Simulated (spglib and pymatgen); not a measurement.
## Yb₂ZnTe₂(SO₇)₂: a form to analyse

Space group P-1 (No. 2); a = 5.4432 Å, b = 8.2478 Å, c = 8.3599 Å, α = 114.09°, β = 107.34°, γ = 95.42°

| atom | site | symmetry | x | y | z |
|---|---|---|---|---|---|
| Yb | 2i | 1 | 0.6587 | 0.2317 | 0.0247 |
| Zn | 1g | -1 | 0.0000 | 0.5000 | 0.5000 |
| Te | 2i | 1 | 0.3840 | 0.2365 | 0.3542 |
| S | 2i | 1 | 0.0747 | 0.2774 | 0.7673 |
| O | 2i | 1 | 0.0649 | 0.3122 | 0.2766 |
| O | 2i | 1 | 0.0486 | 0.7209 | 0.4165 |
| O | 2i | 1 | 0.3635 | 0.0797 | 0.1112 |
| O | 2i | 1 | 0.7959 | 0.5346 | 0.0770 |
| O | 2i | 1 | 0.1349 | 0.8158 | 0.1963 |
| O | 2i | 1 | 0.6155 | 0.4289 | 0.3500 |
| O | 2i | 1 | 0.2820 | 0.1713 | 0.7584 |

Question: Which lines does a powder of this crystal give with Cu Kα radiation (λ = 1.54184 Å)?

Answer: Simulated powder pattern, Cu Kα, λ = 1.54184 Å (kinematic, ideal powder, no thermal factors, no anomalous dispersion; the 30 strongest lines at most, above 1 %, up to 2θ = 90°):

```json
[
 {"2θ (°)": "12.49", "d (Å)": "7.089", "I/Imax (%)": "19", "hkl": "(001)"},
 {"2θ (°)": "12.81", "d (Å)": "6.912", "I/Imax (%)": "71", "hkl": "(0 -1 1)"},
 {"2θ (°)": "17.62", "d (Å)": "5.034", "I/Imax (%)": "17", "hkl": "(100)"},
 {"2θ (°)": "18.77", "d (Å)": "4.727", "I/Imax (%)": "18", "hkl": "(1 -1 0)"},
 {"2θ (°)": "21.69", "d (Å)": "4.098", "I/Imax (%)": "13", "hkl": "(0 -2 1)"},
 {"2θ (°)": "22.29", "d (Å)": "3.988", "I/Imax (%)": "12", "hkl": "(0 -1 2)"},
 {"2θ (°)": "23.13", "d (Å)": "3.845", "I/Imax (%)": "100", "hkl": "(1 -1 1)"},
 {"2θ (°)": "24.27", "d (Å)": "3.668", "I/Imax (%)": "37", "hkl": "(1 1 -2)"},
 {"2θ (°)": "24.41", "d (Å)": "3.647", "I/Imax (%)": "80", "hkl": "(020)"},
 {"2θ (°)": "24.79", "d (Å)": "3.591", "I/Imax (%)": "29", "hkl": "(-1 0 2)"},
 {"2θ (°)": "26.38", "d (Å)": "3.378", "I/Imax (%)": "13", "hkl": "(1 -2 0)"},
 {"2θ (°)": "29.45", "d (Å)": "3.033", "I/Imax (%)": "46", "hkl": "(1 2 -2)"},
 {"2θ (°)": "30.76", "d (Å)": "2.907", "I/Imax (%)": "38", "hkl": "(-1 1 2)"},
 {"2θ (°)": "32.30", "d (Å)": "2.772", "I/Imax (%)": "39", "hkl": "(111)"},
 {"2θ (°)": "32.32", "d (Å)": "2.770", "I/Imax (%)": "14", "hkl": "(1 -1 2)"},
 {"2θ (°)": "33.07", "d (Å)": "2.709", "I/Imax (%)": "17", "hkl": "(-2 0 1)"},
 {"2θ (°)": "34.09", "d (Å)": "2.630", "I/Imax (%)": "13", "hkl": "(0 -1 3)"},
 {"2θ (°)": "34.24", "d (Å)": "2.619", "I/Imax (%)": "23", "hkl": "(-2 1 1)"},
 {"2θ (°)": "34.47", "d (Å)": "2.602", "I/Imax (%)": "16", "hkl": "(0 -2 3)"},
 {"2θ (°)": "35.39", "d (Å)": "2.536", "I/Imax (%)": "38", "hkl": "(1 -3 1)"},
 {"2θ (°)": "35.49", "d (Å)": "2.530", "I/Imax (%)": "20", "hkl": "(-1 0 3)"},
 {"2θ (°)": "36.42", "d (Å)": "2.467", "I/Imax (%)": "12", "hkl": "(2 1 -1)"},
 {"2θ (°)": "38.08", "d (Å)": "2.363", "I/Imax (%)": "14", "hkl": "(003)"},
 {"2θ (°)": "38.26", "d (Å)": "2.353", "I/Imax (%)": "16", "hkl": "(1 3 -2)"},
 {"2θ (°)": "39.62", "d (Å)": "2.274", "I/Imax (%)": "20", "hkl": "(2 -1 1)"},
 {"2θ (°)": "39.99", "d (Å)": "2.254", "I/Imax (%)": "14", "hkl": "(-1 2 2)"},
 {"2θ (°)": "47.28", "d (Å)": "1.922", "I/Imax (%)": "18", "hkl": "(2 -2 2)"},
 {"2θ (°)": "48.60", "d (Å)": "1.873", "I/Imax (%)": "16", "hkl": "(2 1 -4)"},
 {"2θ (°)": "50.02", "d (Å)": "1.824", "I/Imax (%)": "14", "hkl": "(040)"},
 {"2θ (°)": "52.85", "d (Å)": "1.732", "I/Imax (%)": "11", "hkl": "(2 3 -1)"}
]
```

The structure is the DFT-relaxed one (GGA, GGA+U or r2SCAN) of Materials Project entry mp-1190354. (spglib and pymatgen; tolerance 0.01 Å.)
